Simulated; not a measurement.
A geometry relaxed with B3LYP-D3(BJ)/def2-TZVP run with an electronic-structure code, charge 0, multiplicity 1:

```xyz
10

C     -1.4140     0.5526     0.4121
H     -1.4628    -0.3078     1.0878
H      2.7720     0.3192    -0.2076
H      0.3124    -0.8987    -2.1512
O     -0.1230     0.6961    -0.1567
Si     0.7630    -0.5298    -0.7944
H      0.6522    -1.6935     0.1230
H     -1.6371     1.4556     0.9803
O      2.3118    -0.0263    -0.9766
H     -2.1745     0.4324    -0.3650
```

Write the SMILES of this molecule.

`CO[SiH2]O`
